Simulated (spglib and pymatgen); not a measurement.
Film: TlSiPt5, P4/mmm (No. 123), a = b = 3.9724 Å, c = 7.2285 Å, α = β = γ = 90.00°.

Substrate: InP, F-43m (No. 216), a = b = c = 5.9039 Å, α = β = γ = 90.00°; face (110).

Question: Find a small coincidence cell for low-index faces of TlSiPt5 on InP (110), and its misfit.

Answer: This is not unique; one that fits is lattice matching after Zur and McGill, cells up to 250 Å², about 3 % in length and 1 % in angle, strain as put on the film; geometry alone, chemistry at the interface ignored.

```
film face  film meshes  substrate meshes  area (Å²)  side 1 (Å)  side 2 (Å)  angle (°)  strain 1 (%)  strain 2 (%)
---------  -----------  ----------------  ---------  ----------  ----------  ---------  ------------  ------------
(001)             none                 –          –           –           –          –             –             –
(100)                5                 6      147.9        7.23       20.45       90.0          +0.0          +3.0
(110)             none                 –          –           –           –          –             –             –
(101)                3                 4       98.6        8.35       11.81       90.0          +1.2          -0.9
```

InP: Structure: Materials Project mp-20351, relaxed with DFT.

Structure: Materials Project mp-1025329, relaxed with DFT. Analysis: spglib and pymatgen, 0.01 Å.
